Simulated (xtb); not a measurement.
C₂H₃O₂, charge +1, triplet, at a GFN2-xTB geometry of the parent state (a higher spin typed on purpose: for a closed-shell molecule this is an excited state); GFN2-xTB (xtb).

Here is a job for xtb.
```
$ xtb mol.xyz --gfn 2 --chrg 1 --uhf 2 --json

# file mol.xyz
7

C     -0.04396386     0.69544035     0.00935354
C     -0.06464198    -0.82995851    -0.02787455
O      0.95492356     1.40616129     0.09362745
H     -1.02152515     1.20407087    -0.04387263
O     -1.09460501    -1.41727701    -0.09392788
H      0.92972043    -1.30803517     0.01232143
H      1.86089146     0.99999905     0.14508080
```

It wrote (shortened):

```
   ID    Z sym.   atoms
    1    6 C      1, 2
    2    8 O      3, 5
    3    1 H      4, 6, 7

           -------------------------------------------------
          |                Calculation Setup                |
           -------------------------------------------------

           -------------------------------------------------
          |                 G F N 2 - x T B                 |
           -------------------------------------------------

          ...................................................
          :                      SETUP                      :
          :.................................................:
          :  # basis functions                  19          :
          :  # atomic orbitals                  19          :
          :  # shells                           11          :
          :  # electrons                        22          :
          :  max. iterations                   250          :
          :  Hamiltonian                  GFN2-xTB          :
          :  restarted?                      false          :
          :  GBSA solvation                  false          :
          :  PC potential                    false          :
          :  electronic temp.          300.0000000     K    :
          :  accuracy                    1.0000000          :
          :  -> integral cutoff          0.2500000E+02      :
          :  -> integral neglect         0.1000000E-07      :
          :  -> SCF convergence          0.1000000E-05 Eh   :
          :  -> wf. convergence          0.1000000E-03 e    :
          :  Broyden damping             0.4000000          :
          :  net charge                          1          :
          :  unpaired electrons                  2          :
          ...................................................

 iter      E             dE          RMSdq      gap      omega  full diag
   1    -13.4270281 -0.134270E+02  0.464E+00    3.21       0.0  T
   2    -13.4321451 -0.511702E-02  0.308E+00    3.37       1.0  T
   3    -13.4288149  0.333018E-02  0.781E-01    3.21       1.0  T
   4    -13.4327985 -0.398361E-02  0.273E-01    3.33       1.0  T
   5    -13.4332548 -0.456243E-03  0.111E-01    3.31       1.0  T
   6    -13.4332687 -0.139044E-04  0.469E-02    3.31       1.0  T
   7    -13.4332786 -0.994175E-05  0.156E-02    3.32       2.4  T
   8    -13.4332789 -0.294310E-06  0.465E-03    3.32       8.1  T
   9    -13.4332790 -0.696752E-07  0.103E-03    3.32      36.7  T
  10    -13.4332790 -0.618613E-09  0.368E-04    3.32     102.6  T
  11    -13.4332790 -0.361554E-09  0.132E-04    3.32     285.8  T

   *** convergence criteria satisfied after 11 iterations ***

 transition dipole moment (au) for excitation:          11          12
     X       Y       Z
  -0.0029  -0.0004   0.0154  total (au/Debye):    0.016   0.040
 dE (eV)             :    2.015
 oscillator strength :  0.17135E-04

         :::::::::::::::::::::::::::::::::::::::::::::::::::::
         ::                     SUMMARY                     ::
         :::::::::::::::::::::::::::::::::::::::::::::::::::::
         :: total energy             -13.302484188366 Eh    ::
         :: gradient norm              0.113374262588 Eh/a0 ::
         :: HOMO-LUMO gap              3.315865922631 eV    ::
         ::.................................................::
         :: SCC energy               -13.433278723281 Eh    ::
         :: -> isotropic ES            0.139064718501 Eh    ::
         :: -> anisotropic ES         -0.007405385583 Eh    ::
         :: -> anisotropic XC          0.002851069361 Eh    ::
         :: -> dispersion             -0.001936131795 Eh    ::
         :: repulsion energy           0.130794534915 Eh    ::
         :: add. restraining           0.000000000000 Eh    ::
         :: total charge               1.000000000000 e     ::
         :::::::::::::::::::::::::::::::::::::::::::::::::::::

           -------------------------------------------------
[...]

         #    Occupation            Energy/Eh            Energy/eV
      -------------------------------------------------------------
         1        2.0000           -1.0175698             -27.6895
         2        2.0000           -0.9978797             -27.1537
         3        2.0000           -0.9308990             -25.3311
         4        2.0000           -0.9100063             -24.7625
         5        2.0000           -0.8582906             -23.3553
         6        2.0000           -0.8409500             -22.8834
         7        2.0000           -0.8388831             -22.8272
         8        2.0000           -0.8081654             -21.9913
         9        2.0000           -0.7849513             -21.3596
        10        2.0000           -0.7551580             -20.5489
        11        1.0000           -0.6744329             -18.3523
        12        1.0000           -0.6004009             -16.3377 (HOMO)
        13                         -0.4785451             -13.0219 (LUMO)
        14                         -0.2122749              -5.7763
        15                         -0.1992437              -5.4217
        16                         -0.0598049              -1.6274
        17                         -0.0300090              -0.8166
        18                          0.2365272               6.4362
        19                          0.4246095              11.5542
      -------------------------------------------------------------
                  HL-Gap            0.1218558 Eh            3.3159 eV
             Fermi-level           -0.6271342 Eh          -17.0652 eV

     #   Z          covCN         q      C6AA      α(0)
     1   6 C        2.754     0.142    24.880     8.168
     2   6 C        2.753     0.170    24.325     8.076
     3   8 O        1.656    -0.129    16.276     5.446
     4   1 H        0.923     0.219     1.008     1.570
     5   8 O        0.857    -0.034    15.580     5.292
     6   1 H        0.923     0.228     0.968     1.538
     7   1 H        0.800     0.405     0.477     1.085

 Mol. C6AA /au·bohr⁶  :        420.337872
 Mol. C8AA /au·bohr⁸  :       9635.452352
 Mol. α(0) /au        :         31.175866

Wiberg/Mayer (AO) data.
largest (>0.10) Wiberg bond orders for each atom

 ---------------------------------------------------------------------------
     #   Z sym  total        # sym  WBO       # sym  WBO       # sym  WBO
 ---------------------------------------------------------------------------
     1   6 C    3.733 --     3 O    1.518     2 C    1.088     4 H    0.879
                             5 O    0.211
     2   6 C    3.889 --     5 O    1.902     1 C    1.088     6 H    0.794
     3   8 O    2.524 --     1 C    1.518     7 H    0.790
     4   1 H    0.951 --     1 C    0.879
     5   8 O    2.332 --     2 C    1.902     1 C    0.211
     6   1 H    0.926 --     2 C    0.794
     7   1 H    0.836 --     3 O    0.790
 ---------------------------------------------------------------------------

Topologies differ in total number of bonds
Writing topology from bond orders to xtbtopo.mol

molecular dipole:
                 x           y           z       tot (Debye)
 q only:        1.206       0.368       0.075
   full:        1.493       0.231       0.087       3.847
molecular quadrupole (traceless):
                xx          xy          yy          xz          yz          zz
 q only:        4.206      -0.085       0.482       0.572       0.143      -4.688
  q+dip:        5.423      -2.398      -0.392       0.617      -0.001      -5.032
   full:        4.573      -2.205      -0.664       0.507      -0.020      -3.908

           -------------------------------------------------
          | TOTAL ENERGY              -13.302484188366 Eh   |
          | GRADIENT NORM               0.113374262588 Eh/α |
          | HOMO-LUMO GAP               3.315865922631 eV   |
           -------------------------------------------------

normal termination of xtb
```
